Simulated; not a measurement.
Process, species as SMILES: CC(C)CC[O-] -> CCCCC[O-]
Structures are relaxed separately at B3LYP-D3(BJ)/def2-TZVP, one conformer each, not searched for the lowest. Frequencies are from the program.

Property: isomerisation energy (enthalpy at 298 K, with B3LYP-D3(BJ) rigid-rotor harmonic-oscillator terms), in kcal/mol. Cores are frozen in the correlated levels unless marked. No spin-orbit coupling. Non-relativistic. Anions need diffuse functions: aug- sets have them; def2-D sets add few; the other sets have none. Basis-set limits of correlation are two-point, X^-3; Hartree-Fock from the larger set. The bracket is a focal-point correction in the basis named.

| level | program | isomerisation energy (kcal/mol) |
|---|---|---|
| HF/aug-cc-pVDZ | unnamed code | -0.7 |
| HF/cc-pVTZ | unnamed code | -0.7 |
| PBE0/def2-TZVP | unnamed code | 0.5 |
| wB97X-V/def2-TZVPD | unnamed code | 0.9 |
| PBE-QIDH/def2-TZVPD | unnamed code | 0.9 |
| MP2/cc-pwCVTZ | unnamed code | 1.8 |

### Question
What does RI-MP2/CBS(aug-cc-pVTZ,aug-cc-pVQZ)+[CCSD(T)-MP2]/aug-cc-pVTZ give?

### Answer
1.3 kcal/mol, so MP2/cc-pwCVTZ differs from it by 0.5 kcal/mol.
